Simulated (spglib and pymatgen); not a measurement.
```yaml
crystal:
  lattice:
    - [4.38845, 0.00000, 0.00000]
    - [0.00000, 4.38845, 0.00000]
    - [0.00000, 0.00000, 14.57333]
  atoms:
    - { symbol: Ba, position: [0.50000, 0.50000, 0.89640] }
    - { symbol: Ba, position: [0.00000, 0.00000, 0.10790] }
    - { symbol: Ba, position: [0.00000, 0.00000, 0.59800] }
    - { symbol: Sr, position: [0.50000, 0.50000, 0.40080] }
    - { symbol: Cl, position: [0.50000, 0.50000, 0.18620] }
    - { symbol: Cl, position: [0.50000, 0.50000, 0.67240] }
    - { symbol: Cl, position: [0.00000, 0.00000, 0.32860] }
    - { symbol: Cl, position: [0.00000, 0.00000, 0.82020] }
    - { symbol: F, position: [0.50000, 0.00000, 0.00180] }
    - { symbol: F, position: [0.00000, 0.50000, 0.00180] }
    - { symbol: F, position: [0.50000, 0.00000, 0.49290] }
    - { symbol: F, position: [0.00000, 0.50000, 0.49290] }
```

Task: Give the reciprocal lattice vectors (with 2π) and the volume of the Brillouin zone.

Result: rows in 1/Å:
```
1.4318  0.0000  0.0000
0.0000  1.4318  0.0000
0.0000  0.0000  0.4311
```

Zone volume 0.8838 Å⁻³.

Task: Reduce the Γ-centred 10×10×4 Monkhorst–Pack mesh by symmetry and time reversal: how many points are left?

Result: 63 of 400.

The structure is the DFT-relaxed one (GGA, GGA+U or r2SCAN) of Materials Project entry mp-1228025. (spglib and pymatgen; tolerance 0.01 Å.)
